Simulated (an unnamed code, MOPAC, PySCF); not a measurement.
Bond stretch in HF, singlet.

Levels: UMP2/6-31G* = unrestricted MP2 (frozen core)/6-31G*, spherical d (PySCF); RHF/STO-3G = restricted Hartree-Fock/STO-3G in PySCF; PM6, restricted, heats of formation (MOPAC); MRCISD+Q = FIC MRCISD+Q on CASSCF(8,5)/cc-pVTZ, frozen core run with the unnamed code.

Energies relative to the lowest point of each curve near equilibrium, in kJ/mol; the last columns give the difference from MRCISD+Q:

```csv
R / Å,UMP2/6-31G*,RHF/STO-3G,PM6,MRCISD+Q,UMP2/6-31G* − MRCISD+Q,RHF/STO-3G − MRCISD+Q,PM6 − MRCISD+Q
0.74,173.0,250.5,215.4,147.9,25.1,102.6,67.5
0.79,82.9,131.4,116.1,66.0,16.9,65.4,50.1
0.83,38.8,69.1,63.6,27.7,11.1,41.4,35.9
0.86,18.1,37.5,36.3,10.9,7.2,26.6,25.4
0.89,5.7,16.5,17.5,2.2,3.5,14.3,15.3
0.92,0.1,4.5,6.0,0.0,0.1,4.5,6.0
0.95,0.0,0.0,0.6,3.1,-3.1,-3.1,-2.5
0.97,2.5,0.6,0.0,7.5,-5.0,-6.9,-7.5
1.02,15.6,12.4,7.1,25.1,-9.5,-12.7,-18.0
1.08,40.9,41.6,28.5,55.1,-14.1,-13.5,-26.5
1.15,78.6,89.9,65.8,97.2,-18.5,-7.3,-31.4
1.24,133.5,165.6,125.2,156.3,-22.8,9.3,-31.1
1.39,297.1,307.6,234.4,254.5,42.6,53.1,-20.1
1.49,376.3,405.3,305.5,314.3,61.9,90.9,-8.8
1.64,442.0,547.7,402.3,391.1,50.9,156.6,11.2
1.86,484.5,734.3,517.9,472.1,12.4,262.2,45.8
2.03,498.5,853.6,587.5,511.5,-13.0,342.2,76.0
2.27,507.2,985.1,662.1,542.9,-35.6,442.3,119.3
2.47,510.3,1066.7,708.3,555.9,-45.5,510.8,152.4
2.76,512.3,1151.1,758.0,564.3,-52.1,586.8,193.6
3.22,513.3,1231.5,810.8,568.3,-55.0,663.3,242.5
3.61,513.6,1270.6,840.9,569.0,-55.5,701.6,271.9
```

UMP2/6-31G* is furthest from MRCISD+Q at 1.49 (61.9 kJ/mol, above); its mean absolute difference over the points is 25.5 kJ/mol.

RHF/STO-3G is furthest from MRCISD+Q at 3.61 (701.6 kJ/mol, above); its mean absolute difference over the points is 187.2 kJ/mol.

PM6 is furthest from MRCISD+Q at 3.61 (271.9 kJ/mol, above); its mean absolute difference over the points is 66.3 kJ/mol.

The unrestricted determinant behind UMP2/6-31G* is spin-contaminated at 1.39 to 3.61 Å (<S²> up to 1.0, against 0.00 for a pure singlet). The restricted form behind RHF/STO-3G, PM6 keeps the bonding electrons paired and can't separate into open-shell fragments.
